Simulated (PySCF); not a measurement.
Gas-phase reaction: 2 AlH3.NH3 → 2 AlH3 + N2 + 3 H2

Method: PySCF energies (xtb for GFN2) plus ideal-gas RRHO corrections (1 bar). † marks an energy on the PBE0/def2-TZVP geometry and frequencies; other levels use their own. MP2 and CCSD(T) freeze the core. 6-31G* has spherical d functions here. All species are closed-shell singlets. B3LYP is the form with VWN-RPA correlation. Adducts (AlH3.NH3) have no counterpoise correction, and HF, PBE, BLYP, B3LYP and PBE0 lack dispersion. AlH3.NH3, AlH3: computed as isolated molecules; such fragments, hydroxides, amides, oligomers or adducts are transient or little studied in the gas. MP2 isn't extrapolated to the basis-set limit; its ΔH°(298 K) is 313.1 kJ in def2-SVP and 313.5 kJ in def2-TZVPP. CCSD(T) isn't extrapolated to the basis-set limit; its ΔH°(298 K) is 309.2 kJ in def2-SVP and 311.8 kJ in def2-TZVPP. The harmonic model lacks anharmonicity and excited electronic states, which grow with temperature; levels with a mode under 35 cm⁻¹ are left out.

```csv
level,"ΔE electronic, kJ","ΔH°(298 K), kJ","ΔS°(298 K), J/K","ΔG°(2000 K), kJ"
B3LYP/6-31G*,391,297,457,-638
CCSD(T)/def2-SVP†,403,309,458,-624
CCSD(T)/def2-TZVPP†,405,312,458,-621
GFN2-xTB,607,520,438,-355
M06-2X/def2-TZVP†,417,324,458,-609
MP2/def2-SVP†,407,313,458,-620
PBE/def2-TZVP†,421,328,458,-605
PBE0/def2-QZVP†,465,371,458,-562
PBE0/def2-TZVP,454,361,458,-572
LDA/def2-TZVP†,571,477,458,-456
ωB97X-V/def2-TZVP†,424,331,458,-602
```
ΔH° is lowest at B3LYP/6-31G* and highest at GFN2-xTB. No reference value is set beside these.
